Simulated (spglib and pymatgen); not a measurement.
## Ba$_{3}$CoIr$_{2}$O$_{9}$ in P6₃/mmc

Space group P6₃/mmc (No. 194); a = b = 5.851 Å, c = 14.471 Å, α = β = 90.00°, γ = 120.00°

```csv
atom,site,symmetry,x,y,z
Ba,4f,3m.,0.3333,0.6667,0.0879
Ba,2b,-6m2,0.0000,0.0000,0.2500
Co,2a,-3m.,0.0000,0.0000,0.0000
Ir,4f,3m.,0.6667,0.3333,0.1549
O,6h,mm2,0.5145,0.0291,0.2500
O,12k,.m.,0.3388,0.1694,0.0818
```

**Question.** Do the factor-group analysis of the Γ-point phonons.

**Answer.** Point group 6/mmm, 30 atoms in the primitive cell, 90 modes. Γ = 5A1g + 2A2g + 6B1g + B2g + 6E1g + 8E2g + A1u + 7A2u + 2B1u + 6B2u + 9E1u + 7E2u. Acoustic: A2u + E1u. IR active: 6A2u + 8E1u. Raman active: 5A1g + 6E1g + 8E2g. Silent: 2A2g + 6B1g + B2g + A1u + 2B1u + 6B2u + 7E2u. (Labels as in phonopy's character tables, standard setting.)

Coordinates from mp-1214637 of the Materials Project (computed, not measured). Analysis: spglib and pymatgen, 0.01 Å.
